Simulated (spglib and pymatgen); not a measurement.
Space group C2/m (No. 12); a = 19.5170 Å, b = 3.5034 Å, c = 12.0933 Å, α = 90.00°, β = 122.40°, γ = 90.00°

| atom | site | symmetry | x | y | z |
|---|---|---|---|---|---|
| Cr | 2b | 2/m | 0.0000 | 0.5000 | 0.0000 |
| Cr | 2d | 2/m | 0.0000 | 0.5000 | 0.5000 |
| Cr | 4i | m | 0.1644 | 0.0000 | 0.3888 |
| Cr | 4i | m | 0.0179 | 0.0000 | 0.7732 |
| Tl | 4i | m | 0.2624 | 0.0000 | 0.1782 |
| S | 4i | m | 0.0745 | 0.0000 | 0.1520 |
| S | 4i | m | 0.4084 | 0.0000 | 0.0801 |
| S | 4i | m | 0.0755 | 0.5000 | 0.3924 |
| S | 4i | m | 0.2560 | 0.0000 | 0.6185 |
| S | 4i | m | 0.0813 | 0.0000 | 0.6521 |

Q: List all atoms of the conventional cell.

A: 36 atoms, in fractional coordinates:

| atom | x | y | z |
|---|---|---|---|
| Cr | 0.0000 | 0.5000 | 0.0000 |
| Cr | 0.5000 | 0.0000 | 0.0000 |
| Cr | 0.0000 | 0.5000 | 0.5000 |
| Cr | 0.5000 | 0.0000 | 0.5000 |
| Cr | 0.1644 | 0.0000 | 0.3888 |
| Cr | 0.3356 | 0.5000 | 0.6112 |
| Cr | 0.6644 | 0.5000 | 0.3888 |
| Cr | 0.8356 | 0.0000 | 0.6112 |
| Cr | 0.0179 | 0.0000 | 0.7732 |
| Cr | 0.4821 | 0.5000 | 0.2268 |
| Cr | 0.5179 | 0.5000 | 0.7732 |
| Cr | 0.9821 | 0.0000 | 0.2268 |
| Tl | 0.2376 | 0.5000 | 0.8218 |
| Tl | 0.2624 | 0.0000 | 0.1782 |
| Tl | 0.7376 | 0.0000 | 0.8218 |
| Tl | 0.7624 | 0.5000 | 0.1782 |
| S | 0.0745 | 0.0000 | 0.1520 |
| S | 0.4255 | 0.5000 | 0.8480 |
| S | 0.5745 | 0.5000 | 0.1520 |
| S | 0.9255 | 0.0000 | 0.8480 |
| S | 0.0916 | 0.5000 | 0.9199 |
| S | 0.4084 | 0.0000 | 0.0801 |
| S | 0.5916 | 0.0000 | 0.9199 |
| S | 0.9084 | 0.5000 | 0.0801 |
| S | 0.0755 | 0.5000 | 0.3924 |
| S | 0.4245 | 0.0000 | 0.6076 |
| S | 0.5755 | 0.0000 | 0.3924 |
| S | 0.9245 | 0.5000 | 0.6076 |
| S | 0.2440 | 0.5000 | 0.3815 |
| S | 0.2560 | 0.0000 | 0.6185 |
| S | 0.7440 | 0.0000 | 0.3815 |
| S | 0.7560 | 0.5000 | 0.6185 |
| S | 0.0813 | 0.0000 | 0.6521 |
| S | 0.4187 | 0.5000 | 0.3479 |
| S | 0.5813 | 0.5000 | 0.6521 |
| S | 0.9187 | 0.0000 | 0.3479 |

Coordinates from mp-542443 of the Materials Project (computed, not measured). By spglib and pymatgen, symprec 0.01 Å.
